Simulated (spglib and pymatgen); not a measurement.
# GdIn5Rh: one structure

An unreduced description of a crystal follows.

```cif
data_GdIn5Rh
_chemical_formula_sum 'Gd1 In5 Rh1'
_space_group_name_H-M_alt 'P 1'
_space_group_IT_number 1
_cell_length_a 9.95005
_cell_length_b 8.79883
_cell_length_c 4.64585
_cell_angle_alpha 58.129
_cell_angle_beta 62.166
_cell_angle_gamma 27.834
loop_
_space_group_symop_operation_xyz
  'x, y, z'
loop_
_atom_site_label
_atom_site_type_symbol
_atom_site_fract_x
_atom_site_fract_y
_atom_site_fract_z
_atom_site_occupancy
Gd1 Gd 0.08135 0.53082 0.18339 1
In1 In 0.58135 0.03082 0.68339 1
In2 In 0.58135 0.72869 0.48552 1
In3 In 0.58135 0.33295 0.88126 1
In4 In 0.08135 0.22869 0.98552 1
In5 In 0.08135 0.83295 0.38126 1
Rh1 Rh 0.08135 0.03082 0.68339 1
```

### Question
Reduce this cell to its standard setting and name the space group.

### Answer
Tetragonal, point group 4/mmm, Pearson symbol tP7; the primitive cell holds 7 atoms. Sites, in one of the equivalent choices of origin:

Space group P4/mmm (No. 123); a = 4.646 Å, b = 4.646 Å, c = 7.472 Å, α = 90.00°, β = 90.00°, γ = 90.00°

```csv
atom,site,symmetry,x,y,z
Gd,1a,4/mmm,0.0000,0.0000,0.0000
In,4i,2mm.,0.0000,0.5000,0.3021
In,1c,4/mmm,0.5000,0.5000,0.0000
Rh,1b,4/mmm,0.0000,0.0000,0.5000
```

Coordinates from mp-1206181 of the Materials Project (computed, not measured). (spglib and pymatgen; tolerance 0.01 Å.)
